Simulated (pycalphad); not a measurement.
All values are pycalphad results on the COST 507 light-alloy database (1999) (1 atm), not direct measurements. The database dates from 1999; later assessments differ in places, in temperatures and in the compounds included. Amounts are mole fractions of atoms. Kinetics are ignored, which matters at the lower temperatures.

Give the equilibrium state of Mg-1.18Al-0.9089Cu (wt.%) at 425 K.

hcp, fraction 0.981, with 0.29 Al, <0.01 Cu wt.%; QPHASE, fraction 0.019, with 36.0 Al, 36.3 Cu wt.%.

Give the equilibrium state of Mg-1.18Al-0.9089Cu (wt.%) at 825 K.


```
T = 825.00 K, P = 101325 Pa, N = 1 mol of atoms
G = -35675 J/mol, H = 14953 J/mol, S = 61.37 J/(mol K)  (SER reference)
chemical potentials (J/mol): Mg -35323, Al -56230, Cu -72182
phase             fraction      x(Mg)      x(Al)      x(Cu)
HCP_A3              0.9627     0.9909     0.0089   0.000224
LIQUID              0.0373     0.8551     0.0569     0.0880
```

Database names, with the compositions (at.%) that they take in these runs: QPHASE: Al 44 Mg 38 Cu 19. HCP_A3 is hcp.
